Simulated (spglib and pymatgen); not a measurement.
# YGaAg in C2/m

Space group C2/m (No. 12); a = 10.4926 Å, b = 4.5102 Å, c = 7.1873 Å, α = γ = 90.00°, β = 132.12°

```tsv
atom	site	symmetry	x	y	z
Y	4i	m	0.0350	0.5000	0.2908
Ga	4i	m	0.1580	0.0000	0.1162
Ag	4i	m	0.1733	0.0000	0.7218
```

**Question.** Expand the sites to the full conventional cell.

**Answer.** 12 atoms, in fractional coordinates:

```json
[
 {"atom": "Y", "x": "0.0350", "y": "0.5000", "z": "0.2908"},
 {"atom": "Y", "x": "0.4650", "y": "0.0000", "z": "0.7092"},
 {"atom": "Y", "x": "0.5350", "y": "0.0000", "z": "0.2908"},
 {"atom": "Y", "x": "0.9650", "y": "0.5000", "z": "0.7092"},
 {"atom": "Ga", "x": "0.1580", "y": "0.0000", "z": "0.1162"},
 {"atom": "Ga", "x": "0.3420", "y": "0.5000", "z": "0.8838"},
 {"atom": "Ga", "x": "0.6580", "y": "0.5000", "z": "0.1162"},
 {"atom": "Ga", "x": "0.8420", "y": "0.0000", "z": "0.8838"},
 {"atom": "Ag", "x": "0.1733", "y": "0.0000", "z": "0.7218"},
 {"atom": "Ag", "x": "0.3267", "y": "0.5000", "z": "0.2782"},
 {"atom": "Ag", "x": "0.6733", "y": "0.5000", "z": "0.7218"},
 {"atom": "Ag", "x": "0.8267", "y": "0.0000", "z": "0.2782"}
]
```

Coordinates from mp-1215988 of the Materials Project (computed, not measured). (spglib and pymatgen; tolerance 0.01 Å.)
